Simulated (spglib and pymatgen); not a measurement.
Simulated powder pattern, Co Kα, λ = 1.79026 Å (kinematic, ideal powder, no thermal factors, no anomalous dispersion; the 14 strongest lines at most, above 1 %, up to 2θ = 90°):

| 2θ (°) | I/Imax (%) |
|---|---|
| 36.17 | 23 |
| 40.62 | 100 |
| 44.70 | 78 |
| 52.09 | 14 |
| 61.98 | 61 |
| 65.06 | 4.5 |
| 68.07 | 25 |
| 71.02 | 41 |
| 76.77 | 7.0 |
| 87.93 | 4.9 |

Task: To which candidate does the pattern belong?
A) PbSe, Fm-3m (No. 225), a = b = c = 6.1817 Å, α = β = γ = 90.00°
B) ZnSe, F-43m (No. 216), a = b = c = 5.6649 Å, α = β = γ = 90.00°
C) HgSe, F-43m (No. 216), a = b = c = 6.1927 Å, α = β = γ = 90.00°
D) FeSe2, Pa-3 (No. 205), a = b = c = 5.7663 Å, α = β = γ = 90.00°

Result: D, FeSe2, Pa-3 (No. 205), a = b = c = 5.7663 Å, α = β = γ = 90.00°

Other candidates: HgSe, DFT-relaxed, Materials Project mp-820; PbSe, DFT-relaxed, Materials Project mp-2201; ZnSe, DFT-relaxed, Materials Project mp-1190.

The structure is the DFT-relaxed one (GGA, GGA+U or r2SCAN) of Materials Project entry mp-1103177. (spglib and pymatgen; tolerance 0.01 Å.)
